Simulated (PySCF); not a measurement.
Gas-phase reaction: H3SiNH2 + 4 Si2H5 + N2H2 = 3 trisilylamine

Method: PySCF energies plus ideal-gas RRHO corrections (1 bar). † marks an energy on the PBE0/def2-TZVP geometry and frequencies; other levels use their own. 6-31G* has spherical d functions here. Open shells (unrestricted): Si2H5 (multiplicity 2); the rest are closed-shell singlets. B3LYP is the form with VWN-RPA correlation. H3SiNH2, Si2H5: computed as isolated molecules; such fragments, hydroxides, amides, oligomers or adducts are transient or little studied in the gas. The harmonic model lacks anharmonicity and excited electronic states, which grow with temperature; levels with a mode under 35 cm⁻¹ are left out. Internal rotation in H3SiNH2, Si2H5, trisilylamine is treated as a harmonic vibration of one conformer, which makes the entropy rough.

```
level               ΔE electronic, kJ  ΔH°(298 K), kJ  ΔS°(298 K), J/K  ΔG°(1400 K), kJ
------------------  -----------------  --------------  ---------------  ---------------
B3LYP/def2-TZVP†                -1212           -1199             -551             -444
HF/6-31G*                       -1126           -1110             -568             -329
M06-2X/def2-TZVP†               -1352           -1339             -551             -585
PBE/def2-TZVP†                  -1127           -1114             -551             -360
ωB97X-V/def2-TZVP†              -1321           -1308             -551             -554
```
ΔH° is lowest at M06-2X/def2-TZVP† and highest at HF/6-31G*. No reference value is set beside these.
